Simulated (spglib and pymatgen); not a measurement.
LiMgH₃ structure problem

```yaml
crystal:
  lattice:
    - [2.46256, 1.42176, 4.41492]
    - [-2.46256, 1.42176, 4.41492]
    - [0.00000, -2.84351, 4.41492]
  atoms:
    - { symbol: Li, position: [0.71076, 0.71076, 0.71076] }
    - { symbol: Li, position: [0.21076, 0.21076, 0.21076] }
    - { symbol: Mg, position: [0.00168, 0.00168, 0.00168] }
    - { symbol: Mg, position: [0.50168, 0.50168, 0.50168] }
    - { symbol: H, position: [0.61083, 0.29878, 0.89815] }
    - { symbol: H, position: [0.29878, 0.89815, 0.61083] }
    - { symbol: H, position: [0.89815, 0.61083, 0.29878] }
    - { symbol: H, position: [0.39815, 0.79878, 0.11083] }
    - { symbol: H, position: [0.11083, 0.39815, 0.79878] }
    - { symbol: H, position: [0.79878, 0.11083, 0.39815] }
```

Compute the reciprocal basis b1, b2, b3 (a_i·b_j = 2π δ_ij).

rows in 1/Å:
```
 1.2757   0.7366   0.4744
-1.2757   0.7366   0.4744
 0.0000  -1.4731   0.4744
```

Zone volume 2.675 Å⁻³.

Reduce the Γ-centred 11×11×11 Monkhorst–Pack mesh by symmetry and time reversal: how many points are left?

146 of 1331.

Structure: Materials Project mp-23736, relaxed with DFT. By spglib and pymatgen, symprec 0.01 Å.
